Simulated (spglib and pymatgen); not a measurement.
Space group Cmcm (No. 63); a = 4.0202 Å, b = 10.3336 Å, c = 6.8525 Å, α = 90.00°, β = 90.00°, γ = 90.00°

| atom | site | symmetry | x | y | z |
|---|---|---|---|---|---|
| Tb | 4c | m2m | 0.0000 | 0.0585 | 0.7500 |
| Al | 8f | m.. | 0.0000 | 0.6625 | 0.0554 |
| Ni | 4c | m2m | 0.0000 | 0.2163 | 0.2500 |

Question: Expand the sites to the full conventional cell.

Answer: 16 atoms, in fractional coordinates:

```csv
atom,x,y,z
Tb,0.0000,0.0585,0.7500
Tb,0.0000,0.9415,0.2500
Tb,0.5000,0.4415,0.2500
Tb,0.5000,0.5585,0.7500
Al,0.0000,0.3375,0.5554
Al,0.0000,0.3375,0.9446
Al,0.0000,0.6625,0.0554
Al,0.0000,0.6625,0.4446
Al,0.5000,0.1625,0.0554
Al,0.5000,0.1625,0.4446
Al,0.5000,0.8375,0.5554
Al,0.5000,0.8375,0.9446
Ni,0.0000,0.2163,0.2500
Ni,0.0000,0.7837,0.7500
Ni,0.5000,0.2837,0.7500
Ni,0.5000,0.7163,0.2500
```

The structure is the DFT-relaxed one (GGA, GGA+U or r2SCAN) of Materials Project entry mp-16516. Analysis: spglib and pymatgen, 0.01 Å.
